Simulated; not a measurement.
Input (HF/6-31G*):

Input for the program:
```yaml
crystal:
  periodic: [false, false, false]
  atoms:
    - {symbol: Al, position_ang: [-0.00000000, -0.00000000, -0.67445126]}
    - {symbol: F, position_ang: [0.00000000, 0.00000000, 0.97420737]}
basis:
  gaussian:
    orbitals: 6-31G*
hamiltonian:
  xc: {name: HF}
phonons: {temperatures: {t_min: 298.15, t_max: 298.15, t_step: 100}}
```

Output:

```
WARN dft: RAYON_NUM_THREADS=1 ignored (pool sized by the plan → 1); use --threads N
Functional definition: HF
integrals: 0.00 GiB planned
304 factors; integrals over basis functions are off by at most 2.7e-4 eV
mean field: 0.05 GiB planned
mean field evaluation 1: about -9288.4195 eV, gradient 3.0e1 eV
mean field evaluation 2: about -9288.4252 eV, gradient 3.0e1 eV
mean field evaluation 4: about -9290.1639 eV, gradient 1.2e0 eV
mean field evaluation 8: about -9290.1743 eV, gradient 5.7e-4 eV
mean field -9290.17428852 eV, -341.4076079970 hartree, gradient 8.5e-6 eV, S^2 0.000000; 0 other end points of the search recorded, 0 dependent functions left out
the calculation of the forces begins
reference -9290.17428852 eV, -341.4076079970 hartree; 11, 11 occupied and 23, 23 virtual orbitals, 304 factors
these checks for a lower state are left out or cut short: stability, starts, cluster_reference, orbital_swaps, neighbouring_geometries, increment
integrals: 0.00 GiB planned
304 factors; integrals over basis functions are off by at most 2.7e-4 eV
mean field: 0.05 GiB planned
mean field evaluation 16: about -9290.1743 eV, gradient 2.5e-6 eV
mean field -9290.17428852 eV, -341.4076079970 hartree, gradient 1.2e-6 eV, S^2 0.000000; 0 other end points of the search recorded, 0 dependent functions left out
the calculation of the forces begins
reference -9290.17428852 eV, -341.4076079970 hartree; 11, 11 occupied and 23, 23 virtual orbitals, 304 factors
these checks for a lower state are left out or cut short: stability, starts, cluster_reference, orbital_swaps, neighbouring_geometries, increment
integrals: 0.00 GiB planned
304 factors; integrals over basis functions are off by at most 2.7e-4 eV
mean field: 0.05 GiB planned
mean field -9290.17428852 eV, -341.4076079970 hartree, gradient 1.2e-6 eV, S^2 0.000000; 0 other end points of the search recorded, 0 dependent functions left out
the calculation of the forces begins
reference -9290.17428852 eV, -341.4076079970 hartree; 11, 11 occupied and 23, 23 virtual orbitals, 304 factors
these checks for a lower state are left out or cut short: stability, starts, cluster_reference, orbital_swaps, neighbouring_geometries, increment
integrals: 0.00 GiB planned
304 factors; integrals over basis functions are off by at most 2.7e-4 eV
mean field: 0.05 GiB planned
mean field evaluation 32: about -9290.1743 eV, gradient 1.2e-6 eV
mean field -9290.17428852 eV, -341.4076079970 hartree, gradient 1.2e-6 eV, S^2 0.000000; 0 other end points of the search recorded, 0 dependent functions left out
the calculation of the forces begins
reference -9290.17428852 eV, -341.4076079970 hartree; 11, 11 occupied and 23, 23 virtual orbitals, 304 factors
these checks for a lower state are left out or cut short: stability, starts, cluster_reference, orbital_swaps, neighbouring_geometries, increment
integrals: 0.00 GiB planned
304 factors; integrals over basis functions are off by at most 2.7e-4 eV
mean field: 0.05 GiB planned
mean field -9290.17428852 eV, -341.4076079970 hartree, gradient 1.2e-6 eV, S^2 0.000000; 0 other end points of the search recorded, 0 dependent functions left out
the calculation of the forces begins
reference -9290.17428852 eV, -341.4076079970 hartree; 11, 11 occupied and 23, 23 virtual orbitals, 304 factors
these checks for a lower state are left out or cut short: stability, starts, cluster_reference, orbital_swaps, neighbouring_geometries, increment
integrals: 0.00 GiB planned
304 factors; integrals over basis functions are off by at most 2.7e-4 eV
mean field: 0.05 GiB planned
mean field -9290.17419256 eV, -341.4076044703 hartree, gradient 2.6e-6 eV, S^2 0.000000; 0 other end points of the search recorded, 0 dependent functions left out
the calculation of the forces begins
reference -9290.17419256 eV, -341.4076044703 hartree; 11, 11 occupied and 23, 23 virtual orbitals, 304 factors
these checks for a lower state are left out or cut short: stability, starts, cluster_reference, orbital_swaps, neighbouring_geometries, increment
integrals: 0.00 GiB planned
304 factors; integrals over basis functions are off by at most 2.8e-4 eV
mean field: 0.05 GiB planned
mean field -9290.17419340 eV, -341.4076045014 hartree, gradient 7.6e-7 eV, S^2 0.000000; 0 other end points of the search recorded, 0 dependent functions left out
the calculation of the forces begins
reference -9290.17419340 eV, -341.4076045014 hartree; 11, 11 occupied and 23, 23 virtual orbitals, 304 factors
these checks for a lower state are left out or cut short: stability, starts, cluster_reference, orbital_swaps, neighbouring_geometries, increment
integrals: 0.00 GiB planned
304 factors; integrals over basis functions are off by at most 2.7e-4 eV
mean field: 0.05 GiB planned
mean field -9290.17428852 eV, -341.4076079970 hartree, gradient 1.2e-6 eV, S^2 0.000000; 0 other end points of the search recorded, 0 dependent functions left out
the calculation of the forces begins
reference -9290.17428852 eV, -341.4076079970 hartree; 11, 11 occupied and 23, 23 virtual orbitals, 304 factors
these checks for a lower state are left out or cut short: stability, starts, cluster_reference, orbital_swaps, neighbouring_geometries, increment
integrals: 0.00 GiB planned
304 factors; integrals over basis functions are off by at most 2.7e-4 eV
mean field: 0.05 GiB planned
mean field evaluation 64: about -9290.1743 eV, gradient 2.2e-5 eV
mean field -9290.17428852 eV, -341.4076079970 hartree, gradient 1.2e-6 eV, S^2 0.000000; 0 other end points of the search recorded, 0 dependent functions left out
the calculation of the forces begins
reference -9290.17428852 eV, -341.4076079970 hartree; 11, 11 occupied and 23, 23 virtual orbitals, 304 factors
these checks for a lower state are left out or cut short: stability, starts, cluster_reference, orbital_swaps, neighbouring_geometries, increment
integrals: 0.00 GiB planned
304 factors; integrals over basis functions are off by at most 2.7e-4 eV
mean field: 0.05 GiB planned
mean field -9290.17428852 eV, -341.4076079970 hartree, gradient 1.2e-6 eV, S^2 0.000000; 0 other end points of the search recorded, 0 dependent functions left out
the calculation of the forces begins
reference -9290.17428852 eV, -341.4076079970 hartree; 11, 11 occupied and 23, 23 virtual orbitals, 304 factors
these checks for a lower state are left out or cut short: stability, starts, cluster_reference, orbital_swaps, neighbouring_geometries, increment
integrals: 0.00 GiB planned
304 factors; integrals over basis functions are off by at most 2.7e-4 eV
mean field: 0.05 GiB planned
mean field -9290.17428852 eV, -341.4076079970 hartree, gradient 1.2e-6 eV, S^2 0.000000; 0 other end points of the search recorded, 0 dependent functions left out
the calculation of the forces begins
reference -9290.17428852 eV, -341.4076079970 hartree; 11, 11 occupied and 23, 23 virtual orbitals, 304 factors
these checks for a lower state are left out or cut short: stability, starts, cluster_reference, orbital_swaps, neighbouring_geometries, increment
integrals: 0.00 GiB planned
304 factors; integrals over basis functions are off by at most 2.8e-4 eV
mean field: 0.05 GiB planned
mean field -9290.17419340 eV, -341.4076045014 hartree, gradient 7.6e-7 eV, S^2 0.000000; 0 other end points of the search recorded, 0 dependent functions left out
the calculation of the forces begins
reference -9290.17419340 eV, -341.4076045014 hartree; 11, 11 occupied and 23, 23 virtual orbitals, 304 factors
these checks for a lower state are left out or cut short: stability, starts, cluster_reference, orbital_swaps, neighbouring_geometries, increment
integrals: 0.00 GiB planned
304 factors; integrals over basis functions are off by at most 2.7e-4 eV
mean field: 0.05 GiB planned
mean field -9290.17419256 eV, -341.4076044703 hartree, gradient 2.6e-6 eV, S^2 0.000000; 0 other end points of the search recorded, 0 dependent functions left out
the calculation of the forces begins
reference -9290.17419256 eV, -341.4076044703 hartree; 11, 11 occupied and 23, 23 virtual orbitals, 304 factors
Total energy: -9290.17428852 eV, -341.4076079970 hartree
Atom 0 at    -0.000000    -0.000000    -0.674451 Å, force    -0.000000     0.000000     0.000003 eV/Å
Atom 1 at     0.000000     0.000000     0.974207 Å, force     0.000000    -0.000000    -0.000003 eV/Å
Dipole moment:    -0.000000     0.000000    -0.216475 e Å
Vibrations: 863.57 cm⁻¹, zero-point energy 0.053535 eV
```

The blocks after the first are displaced geometries, from whose forces the wavenumbers follow.
